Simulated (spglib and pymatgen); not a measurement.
Space group Pnma (No. 62); a = 10.2815 Å, b = 7.9872 Å, c = 12.9518 Å, α = β = γ = 90.00°

```tsv
atom	site	symmetry	x	y	z
Cs	4c	.m.	0.1259	0.2500	0.8950
Cs	4c	.m.	0.0074	0.2500	0.3336
Cu	4c	.m.	0.2308	0.2500	0.5815
Br	4c	.m.	0.0028	0.2500	0.6214
Br	4c	.m.	0.3447	0.2500	0.4204
Br	8d	1	0.2053	0.0166	0.1435
```

Primitive lattice vectors (Å):
```
10.2815   0.0000   0.0000
 0.0000   7.9872   0.0000
 0.0000   0.0000  12.9518
```

**Question.** Compute the reciprocal basis b1, b2, b3 (a_i·b_j = 2π δ_ij).

**Answer.** rows in 1/Å:
```
0.6111  0.0000  0.0000
0.0000  0.7867  0.0000
0.0000  0.0000  0.4851
```

Zone volume 0.2332 Å⁻³.

**Question.** How many irreducible k-points remain of a Γ-centred 3×3×2 mesh, with time reversal?

**Answer.** 8 of 18.

Coordinates from mp-1192723 of the Materials Project (computed, not measured). Worked out with spglib and pymatgen to 0.01 Å.
